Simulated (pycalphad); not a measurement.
Source of the numbers: pycalphad with the COST 507 light-alloy database (1999); pressure 1 atm. The data set is of 1999 and partly superseded. Phase fractions are per mole of atoms. Diffusion is slow at the low end, where real alloys seldom reach equilibrium.

### Question
Give the equilibrium state of Ti-73.3Mn (at.%) at 550 K.

### Answer
LAVES_C14, fraction 0.740, with 67.1 Mn at.%; CBCC_A12, fraction 0.260, with 90.9 Mn at.%.

### Question
Give the equilibrium state of Ti-73.3Mn (at.%) at 1510 K.

### Answer
MN3TI, fraction 0.655, with 75.0 Mn at.%; LAVES_C14, fraction 0.345, with 70.1 Mn at.%.

Database names, with the compositions (at.%) that they take in these runs: LAVES_C14: Mn 67-71 Ti 29-33; MN3TI: Mn 75 Ti 25. CBCC_A12 is α-Mn.
